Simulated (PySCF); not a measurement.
Gas-phase reaction: SnHF3 + H = SnH2 + 3 F

Method: PySCF energies plus ideal-gas RRHO corrections (1 bar). † marks an energy on the PBE0/def2-TZVP geometry and frequencies; other levels use their own. MP2 freezes the core. Open shells (unrestricted): H (multiplicity 2), F (multiplicity 2, electronic degeneracy 6); the rest are closed-shell singlets. Spin-orbit splitting is ignored; it lowers the true energy and changes the entropy of F. Sn: scalar-relativistic def2 core potential, no spin-orbit coupling. SnHF3, SnH2: computed as isolated molecules; such fragments, hydroxides, amides, oligomers or adducts are transient or little studied in the gas. MP2 isn't extrapolated to the basis-set limit; its ΔH°(298 K) is 1050.3 kJ in def2-SVP and 1108.3 kJ in def2-TZVPP. The harmonic model lacks anharmonicity and excited electronic states, which grow with temperature; levels with a mode under 35 cm⁻¹ are left out.

| level | ΔE electronic, kJ | ΔH°(298 K), kJ | ΔS°(298 K), J/K | ΔG°(1000 K), kJ |
|---|---|---|---|---|
| M06-2X/def2-TZVP† | 1077 | 1075 | 284 | 794 |
| MP2/def2-SVP† | 1052 | 1050 | 284 | 769 |
| PBE/def2-TZVP† | 1089 | 1086 | 284 | 806 |
| PBE0/def2-TZVP | 1017 | 1014 | 284 | 734 |
| r2SCAN/def2-TZVP† | 1056 | 1054 | 284 | 773 |
| ωB97X-V/def2-TZVP† | 1051 | 1049 | 284 | 768 |
ΔH° is lowest at PBE0/def2-TZVP and highest at PBE/def2-TZVP†. No reference value is set beside these.
